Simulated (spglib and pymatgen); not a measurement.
```
LiNiRhF6
1.0
    4.70643     0.00000     0.00000
    0.00000     4.70643     0.00000
    0.00000     0.00000     9.31922
Li Ni Rh F
2 2 2 12
Direct
  0.50000   0.50000   0.49929
  0.00000   0.00000   0.99929
  0.50000   0.50000   0.16866
  0.00000   0.00000   0.66866
  0.50000   0.50000   0.83259
  0.00000   0.00000   0.33259
  0.19390   0.80610   0.49881
  0.69390   0.69390   0.99881
  0.80610   0.19390   0.49881
  0.30610   0.30610   0.99881
  0.19601   0.80399   0.16722
  0.69601   0.69601   0.66722
  0.80399   0.19601   0.16722
  0.30399   0.30399   0.66722
  0.80249   0.19751   0.83370
  0.30249   0.30249   0.33370
  0.19751   0.80249   0.83370
  0.69751   0.69751   0.33370
```

### Question
Give the reciprocal lattice vectors (with 2π) and the volume of the Brillouin zone.

### Answer
rows in 1/Å:
```
1.3350  0.0000  0.0000
0.0000  1.3350  0.0000
0.0000  0.0000  0.6742
```

Zone volume 1.202 Å⁻³.

### Question
How many irreducible k-points remain of a Γ-centred 7×7×4 mesh, with time reversal?

### Answer
30 of 196.

Coordinates from mp-1222366 of the Materials Project (computed, not measured). By spglib and pymatgen, symprec 0.01 Å.
